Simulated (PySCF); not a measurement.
Gas-phase reaction: 2 Si + F₂ + 6 Cl ⇌ 2 SiCl₃F

Method: PySCF energies plus ideal-gas RRHO corrections (1 bar). † marks an energy on the PBE0/def2-TZVP geometry and frequencies; other levels use their own. MP2 and CCSD(T) freeze the core. Open shells (unrestricted): Si (multiplicity 3, electronic degeneracy 9), Cl (multiplicity 2, electronic degeneracy 6); the rest are closed-shell singlets. Spin-orbit splitting is ignored; it lowers the true energy and changes the entropy of Si, Cl. MP2 isn't extrapolated to the basis-set limit; its ΔH°(298 K) is -3238.9 kJ in def2-SVP and -3505.2 kJ in def2-TZVPP. CCSD(T) isn't extrapolated to the basis-set limit; its ΔH°(298 K) is -3082.3 kJ in def2-SVP and -3316.7 kJ in def2-TZVPP. The harmonic model lacks anharmonicity and excited electronic states, which grow with temperature; levels with a mode under 35 cm⁻¹ are left out.

ΔH° and ΔS° at 298 K: BLYP/def2-TZVP† -3206 kJ, -886 J/K; CCSD(T)/def2-SVP† -3082 kJ, -886 J/K; MP2/def2-SVP† -3239 kJ, -886 J/K; PBE/def2-SVP -3328 kJ, -880 J/K; PBE/def2-TZVP† -3385 kJ, -886 J/K; PBE0/def2-SVP† -3308 kJ, -886 J/K.

### Question
With the heat capacities included, give log10 K (1 bar) at 600, 1000, 1400, 1600, 2000 K from BLYP/def2-TZVP†, CCSD(T)/def2-SVP†, MP2/def2-SVP†, PBE/def2-SVP, PBE/def2-TZVP†, PBE0/def2-SVP†.

### Answer
```tsv
T (K)	BLYP/def2-TZVP†	CCSD(T)/def2-SVP†	MP2/def2-SVP†	PBE/def2-SVP	PBE/def2-TZVP†	PBE0/def2-SVP†
600	232.7	221.9	235.6	243.6	248.3	241.5
1000	121.0	114.5	122.7	127.7	130.4	126.3
1400	73.2	68.6	74.4	78.0	79.9	77.0
1600	58.2	54.2	59.3	62.5	64.1	61.6
2000	37.4	34.1	38.2	40.8	42.0	40.0
```
